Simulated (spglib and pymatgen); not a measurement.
K(CoS)2 in I4/mmm

```cif
data_Co4K2S4
_chemical_formula_sum 'K2 Co4 S4'
_space_group_name_H-M_alt 'I4/mmm'
_space_group_IT_number 139
_space_group_name_Hall '-I 4 2'
_cell_length_a 3.67340
_cell_length_b 3.67340
_cell_length_c 13.65540
_cell_angle_alpha 90.000
_cell_angle_beta 90.000
_cell_angle_gamma 90.000
loop_
_atom_site_label
_atom_site_type_symbol
_atom_site_symmetry_multiplicity
_atom_site_Wyckoff_symbol
_atom_site_fract_x
_atom_site_fract_y
_atom_site_fract_z
_atom_site_occupancy
K1 K 2 a 0.00000 0.00000 0.00000 1
Co1 Co 4 d 0.00000 0.50000 0.25000 1
S1 S 4 e 0.00000 0.00000 0.35473 1
```

Task: What layers does a cut along (001) meet, and what is the surface unit cell?

Result: Surface mesh 3.673 Å × 3.673 Å, angle 90.0°, area 13.49 Å². The stacking repeats (up to a lateral shift) every 6.828 Å. Layers (atoms within 0.1 Å grouped), per mesh:

```csv
layer,height (Å),atoms,gap to next (Å)
1,0.00,S,1.43
2,1.43,Co2,1.43
3,2.86,S,1.98
4,4.84,K,1.98
```

Coordinates from mp-12079 of the Materials Project (computed, not measured). Worked out with spglib and pymatgen to 0.01 Å.
